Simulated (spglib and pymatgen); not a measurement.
A powder of Sr3WN3 is hexagonal.

Simulated powder pattern, Cu Kα, λ = 1.54184 Å (kinematic, ideal powder, no thermal factors, no anomalous dispersion; the 18 strongest lines at most, above 1 %, up to 2θ = 90°):

```csv
2θ (°),I/Imax (%)
12.85,26
21.04,32
25.87,27
27.97,25
30.89,100
33.53,35
34.45,18
38.47,24
39.24,19
42.84,14
47.61,11
48.84,13
52.55,16
57.80,10
58.31,17
59.48,11
61.17,19
70.62,13
```

Task: Index the lines and give the lattice centring and cell parameters.

Result: Centring P, a = b = 7.9524 Å, c = 5.3446 Å, α = β = 90.00°, γ = 120.00°. Lines: 12.85° (1 0 -1 0), 21.04° (1 0 -1 1), 25.87° (2 0 -2 0), 27.97° (1 1 -2 1), 30.89° (2 0 -2 1), 33.53° (0002), 34.45° (2 1 -3 0)+(1 2 -3 0), 38.47° (1 2 -3 1)+(2 1 -3 1), 39.24° (3 0 -3 0), 42.84° (2 0 -2 2), 47.61° (3 1 -4 0)+(1 3 -4 0), 48.84° (2 1 -3 2)+(1 2 -3 2), 52.55° (3 0 -3 2), 57.80° (2 2 -4 2), 58.31° (2 0 -2 3), 59.48° (3 1 -4 2)+(1 3 -4 2), 61.17° (2 3 -5 1)+(3 2 -5 1), 70.62° (5 0 -5 1). The structure behind the pattern has space group P6₃/m (No. 176); the lines alone need not fix it.

The structure is the DFT-relaxed one (GGA, GGA+U or r2SCAN) of Materials Project entry mp-1029655. (spglib and pymatgen; tolerance 0.01 Å.)
